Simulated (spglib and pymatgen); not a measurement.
LaP3H8O7 structure problem

LaP$_{3}$H$_{8}$O$_{7}$: triclinic, a = 7.3140 Å, b = 8.0998 Å, c = 9.0619 Å, α = 110.71°, β = 98.21°, γ = 104.62°.

Problem. Give the spacings of the planes (3 2 -2) and (-1 3 1) and the angle between them.

Solution. d(3 2 -2) = 1.827 Å, d(-1 3 1) = 2.213 Å, angle between normals 74.8°; both lie in the zone [8 -1 11].

Problem. Compute d for (321) and (032) and their interplanar angle.

Solution. d(321) = 1.542 Å, d(032) = 1.772 Å, angle between normals 39.4°; both lie in the zone [1 -6 9].

Problem. Give the spacings of the planes (111) and (-1 3 0) and the angle between them.

Solution. d(111) = 3.294 Å, d(-1 3 0) = 2.525 Å, angle between normals 56.3°; both lie in the zone [-3 -1 4].

Structure: Materials Project mp-697701, relaxed with DFT. Worked out with spglib and pymatgen to 0.01 Å.
